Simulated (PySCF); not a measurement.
Gas-phase reaction: 3 AlBr + 2 AlCl2 → AlBr3 + 4 AlCl

Method: PySCF energies plus ideal-gas RRHO corrections (1 bar). 'Table' is the NASA 1993 thermochemical table (part measured, part estimated). After a fit of one offset per element over all species, the range-separated, M06-2X, PBE0/def2-QZVP and CCSD(T)/def2-TZVPP enthalpies, where run, lie to one side of the table for AlBr (-34 kJ/mol), AlCl2 (+44 kJ/mol), AlBr3 (-15 kJ/mol), AlCl (-22 kJ/mol): a fault of the table's entry, another state or a shared error of the levels is possible; this was not checked at source. † marks an energy on the PBE0/def2-TZVP geometry and frequencies; other levels use their own. MP2 and CCSD(T) freeze the core. Open shells (unrestricted): AlCl2 (multiplicity 2); the rest are closed-shell singlets. Br: all electrons, no relativistic terms. For this reaction the table lies outside the span of B3LYP, CCSD(T), M06-2X, MP2, PBE0, r2SCAN, ωB97M-V, ωB97X-V in their largest bases here; which side is off was not settled. MP2 isn't extrapolated to the basis-set limit; its ΔH°(298 K) is -170.0 kJ in def2-SVP and -180.2 kJ in def2-TZVPP. CCSD(T) isn't extrapolated to the basis-set limit; its ΔH°(298 K) is -187.1 kJ in def2-SVP and -192.3 kJ in def2-TZVPP. The harmonic model lacks anharmonicity and excited electronic states, which grow with temperature; levels with a mode under 35 cm⁻¹ are left out. Soft modes under 120 cm⁻¹ make the harmonic entropy rough for AlBr3. The table's entry may be an old estimate for AlBr, AlCl2, AlBr3, AlCl (not checked at source).

| level | ΔH°(298 K), kJ | minus table | ΔG°(2500 K), kJ |
|---|---|---|---|
| table | -103.3 | - | -25.8 |
| BLYP/def2-TZVP† | -168.2 | -64.9 | -85.5 |
| CCSD(T)/def2-SVP† | -187.1 | -83.8 | -104.5 |
| MP2/def2-SVP† | -170.0 | -66.7 | -87.4 |
| MP2/def2-TZVPP† | -180.2 | -76.9 | -97.6 |
| PBE/def2-SVP | -161.2 | -57.9 | -77.4 |
| PBE0/def2-SVP† | -163.0 | -59.7 | -80.4 |
| PBE0/def2-TZVP | -158.6 | -55.3 | -75.9 |
| r2SCAN/def2-TZVP† | -141.4 | -38.1 | -58.8 |
